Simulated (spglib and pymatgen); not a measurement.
## K(AsRu)2: a form to analyse

A powder of K(AsRu)₂ is tetragonal.

Simulated powder pattern, Ag Kα, λ = 0.560885 Å (kinematic, ideal powder, no thermal factors, no anomalous dispersion; the 18 strongest lines at most, above 1 %, up to 2θ = 30°):

| 2θ (°) | I/Imax (%) |
|---|---|
| 4.98 | 100 |
| 8.26 | 6.5 |
| 9.96 | 6.9 |
| 10.86 | 50 |
| 12.21 | 42 |
| 14.97 | 52 |
| 15.78 | 42 |
| 16.56 | 21 |
| 18.70 | 49 |
| 19.20 | 25 |
| 22.39 | 15 |
| 22.95 | 11 |
| 24.95 | 8.0 |
| 25.58 | 19 |
| 27.04 | 18 |
| 29.33 | 22 |
| 29.66 | 6.1 |
| 29.77 | 8.0 |

Q: Index the lines and give the lattice centring and cell parameters.

A: Centring I, a = b = 4.085 Å, c = 12.920 Å, α = β = γ = 90.00°. Lines: 4.98° (002), 8.26° (101), 9.96° (004), 10.86° (103), 12.21° (112), 14.97° (114)+(006), 15.78° (200), 16.56° (202), 18.70° (116)+(204), 19.20° (213)+(107), 22.39° (220), 22.95° (222)+(118), 24.95° (303)+(217), 25.58° (208)+(312), 27.04° (314)+(226), 29.33° (316), 29.66° (323)+(307), 29.77° (2 0 10). The structure behind the pattern has space group I4/mmm (No. 139); the lines alone need not fix it.

Coordinates from mp-1206600 of the Materials Project (computed, not measured). (spglib and pymatgen; tolerance 0.01 Å.)
